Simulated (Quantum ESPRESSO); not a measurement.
A self-consistent single point of LaB6 (P1, 7 atoms in the cell) with Quantum ESPRESSO

Level of theory: PBE, GBRV 1.5 ultrasoft (PBE) pseudopotentials (plane waves; Quantum ESPRESSO 7.5).

Input:

```fortran
&CONTROL
  calculation = 'scf'
  prefix = 'scf'
  outdir = './work'
  pseudo_dir = './'
  verbosity = 'high'
  tprnfor = .true.
  tstress = .true.
/
&SYSTEM
  ibrav = 0
  nat = 7
  ntyp = 2
  ecutwfc = 40
  ecutrho = 200
  occupations = 'smearing'
  smearing = 'fermi-dirac'
  degauss = 0.0036749
/
&ELECTRONS
  conv_thr = 1.0e-11
  mixing_beta = 0.3
/
ATOMIC_SPECIES
La   138.9055  la_pbe_v1.uspp.F.UPF
B     10.8100  b_pbe_v1.4.uspp.F.UPF
ATOMIC_POSITIONS {bohr}
La   -0.015184517   -0.016455779    0.029513679
B     6.277404881    3.936635075    3.926880887
B     1.565103871    3.925099551    3.884576116
B     3.922345150    6.244869993    3.928599445
B     3.963260949    1.558292419    3.923687038
B     3.886946000    3.946687461    6.292393215
B     3.942018320    3.946758087    1.556236427
K_POINTS {automatic}
6 6 6  0 0 0
CELL_PARAMETERS {bohr}
   7.847295602     0.000000000     0.000000000
   0.000000000     7.847295602     0.000000000
   0.000000000     0.000000000     7.847295602
```

The program printed (abridged):

```
     G-vector sticks info
     --------------------
     sticks:   dense  smooth     PW     G-vecs:    dense   smooth      PW
     Sum         973     777    241                22983    16519    2801

     bravais-lattice index     =            0
     lattice parameter (alat)  =       7.8473  a.u.
     unit-cell volume          =     483.2368 (a.u.)^3
     number of atoms/cell      =            7
     number of atomic types    =            2
     number of electrons       =        29.00
     number of Kohn-Sham states=           19
     kinetic-energy cutoff     =      40.0000  Ry
     charge density cutoff     =     200.0000  Ry
     scf convergence threshold =      1.0E-11
     mixing beta               =       0.3000
     number of iterations used =            8  plain     mixing
     Exchange-correlation=  SLA  PW   PBX  PBC
                           (   1   4   3   4   0   0   0)

     crystal axes: (cart. coord. in units of alat)
               a(1) = (   1.000000   0.000000   0.000000 )
               a(2) = (   0.000000   1.000000   0.000000 )
               a(3) = (   0.000000   0.000000   1.000000 )

     reciprocal axes: (cart. coord. in units 2 pi/alat)
               b(1) = (  1.000000  0.000000  0.000000 )
               b(2) = (  0.000000  1.000000  0.000000 )
               b(3) = (  0.000000  0.000000  1.000000 )

     ./la_pbe_v1.uspp.F.UPF
     Pseudo is Ultrasoft + core correction, Zval = 11.0
     Using radial grid of  995 points,  8 beta functions with:
     Q(r) pseudized with  8 coefficients,  rinner =    1.700   1.700   1.700
                                                       1.700   1.700   1.700
                                                       1.700

     ./b_pbe_v1.4.uspp.F.UPF
     Pseudo is Ultrasoft + core correction, Zval =  3.0
     Using radial grid of  781 points,  4 beta functions with:
     Q(r) pseudized with  8 coefficients,  rinner =    1.100   1.100   1.100

   [... lines left out ...]
         1        La     tau(   1) = ( -0.0019350 -0.0020970  0.0037610  )
         2        B      tau(   2) = (  0.7999450  0.5016550  0.5004120  )
         3        B      tau(   3) = (  0.1994450  0.5001850  0.4950210  )
         4        B      tau(   4) = (  0.4998340  0.7957990  0.5006310  )
         5        B      tau(   5) = (  0.5050480  0.1985770  0.5000050  )
         6        B      tau(   6) = (  0.4953230  0.5029360  0.8018550  )
         7        B      tau(   7) = (  0.5023410  0.5029450  0.1983150  )

     number of k points=   112  Fermi-Dirac smearing, width (Ry)=  0.0037
                       cart. coord. in units 2pi/alat
        k(    1) = (   0.0000000   0.0000000   0.0000000), wk =   0.0092593
        k(    2) = (   0.0000000   0.0000000   0.1666667), wk =   0.0185185
        k(    3) = (   0.0000000   0.0000000   0.3333333), wk =   0.0185185
   [... 109 lines left out ...]

     Dense  grid:    22983 G-vectors     FFT dimensions: (  36,  36,  36)

     Smooth grid:    16519 G-vectors     FFT dimensions: (  32,  32,  32)

     Initial potential from superposition of free atoms

     starting charge      28.9662, renormalised to      29.0000

     negative rho (up, down):  7.139E-02 0.000E+00
     Self-consistent Calculation

     iteration #  1     ecut=    40.00 Ry     beta= 0.30
     Davidson diagonalization with overlap

---- Real-time Memory Report at c_bands before calling an iterative solver
           250 MiB given to the printing process from OS
            95 MiB allocation reported by mallinfo(arena+hblkhd)
------------------
     ethr =  1.00E-02,  avg # of iterations =  2.0

     negative rho (up, down):  6.942E-02 0.000E+00

     total energy              =    -141.15060232 Ry
     estimated scf accuracy    <       0.85886663 Ry

     iteration #  2     ecut=    40.00 Ry     beta= 0.30
     Davidson diagonalization with overlap

---- Real-time Memory Report at c_bands before calling an iterative solver
           337 MiB given to the printing process from OS
           119 MiB allocation reported by mallinfo(arena+hblkhd)
------------------
     ethr =  2.96E-03,  avg # of iterations =  2.2

     negative rho (up, down):  6.254E-02 0.000E+00

     total energy              =    -141.17422990 Ry
   [... lines left out ...]
     estimated scf accuracy    <       0.04346892 Ry

   [... 14 blocks of this kind left out ...]

     iteration # 18     ecut=    40.00 Ry     beta= 0.30
     Davidson diagonalization with overlap

---- Real-time Memory Report at c_bands before calling an iterative solver
           343 MiB given to the printing process from OS
           123 MiB allocation reported by mallinfo(arena+hblkhd)
------------------
     ethr =  1.00E-13,  avg # of iterations =  4.9

     negative rho (up, down):  4.249E-02 0.000E+00

     total energy              =    -141.21438624 Ry
     estimated scf accuracy    <          2.7E-11 Ry

     iteration # 19     ecut=    40.00 Ry     beta= 0.30
     Davidson diagonalization with overlap

---- Real-time Memory Report at c_bands before calling an iterative solver
           343 MiB given to the printing process from OS
           123 MiB allocation reported by mallinfo(arena+hblkhd)
------------------
     ethr =  1.00E-13,  avg # of iterations =  3.2

     negative rho (up, down):  4.249E-02 0.000E+00
     End of self-consistent calculation

          k = 0.0000 0.0000 0.0000 (  2103 PWs)   bands (ev):

   -20.9262  -4.5981  -4.5957  -4.5935  -3.2795   4.3283   4.6805   4.7052
     4.7555   5.2533   5.3337  10.3583  10.3833  10.4280  12.4944  12.5297
    12.5555  13.7432  13.7576

     occupation numbers
     1.0000   1.0000   1.0000   1.0000   1.0000   1.0000   1.0000   1.0000
     1.0000   1.0000   1.0000   1.0000   1.0000   1.0000   0.0177   0.0088
     0.0053   0.0000   0.0000

          k = 0.0000 0.0000 0.1667 (  2052 PWs)   bands (ev):

   -20.9202  -4.8441  -4.5781  -4.5748  -3.0106   3.1522   4.6812   4.7435
     4.9315   5.4357   6.5819   9.7262   9.7731  10.4590  11.4739  13.2333
    13.2741  13.8692  14.3111

     occupation numbers
     1.0000   1.0000   1.0000   1.0000   1.0000   1.0000   1.0000   1.0000
     1.0000   1.0000   1.0000   1.0000   1.0000   1.0000   1.0000   0.0000
     0.0000   0.0000   0.0000

   [... 110 blocks of this kind left out ...]

     the Fermi energy is    12.2935 ev

!    total energy              =    -141.21438624 Ry
     estimated scf accuracy    <          8.1E-13 Ry
     smearing contrib. (-TS)   =      -0.00070684 Ry
     internal energy E=F+TS    =    -141.21367940 Ry

     The total energy is F=E-TS. E is the sum of the following terms:
     one-electron contribution =      17.65529278 Ry
     hartree contribution      =       8.28382493 Ry
     xc contribution           =     -67.49625609 Ry
     ewald contribution        =     -99.65654102 Ry

     convergence has been achieved in  19 iterations

     negative rho (up, down):  4.249E-02 0.000E+00

     Forces acting on atoms (cartesian axes, Ry/au):

     atom    1 type  1   force =     0.00215883    0.00318674   -0.00395971
     atom    2 type  2   force =     0.00317664   -0.00715621   -0.00085139
     atom    3 type  2   force =     0.00244894   -0.00515515    0.01006714
     atom    4 type  2   force =     0.00134687    0.02692619   -0.00052965
     atom    5 type  2   force =    -0.01119974    0.00118979    0.00112101
     atom    6 type  2   force =     0.00868842   -0.00965582   -0.01427642
     atom    7 type  2   force =    -0.00661997   -0.00933554    0.00842902

     Total force =     0.040697     Total SCF correction =     0.000000

     negative rho (up, down):  4.249E-02 0.000E+00
          total   stress  (Ry/bohr**3)                   (kbar)     P=        1.16
   0.00000588   0.00002162   0.00000900            0.86        3.18        1.32
   0.00002162   0.00001717  -0.00000465            3.18        2.53       -0.68
   0.00000900  -0.00000465   0.00000052            1.32       -0.68        0.08

   JOB DONE.
```

The run converged in 19 iterations.

The starting cell comes from a database of computed structures (which also holds hypothetical and non-ambient phases and stackings), without a prior relaxation at this level. Its atoms were displaced at random from the sites of space group no. 221.

Cost on one core of a shared machine: roughly 2 min.
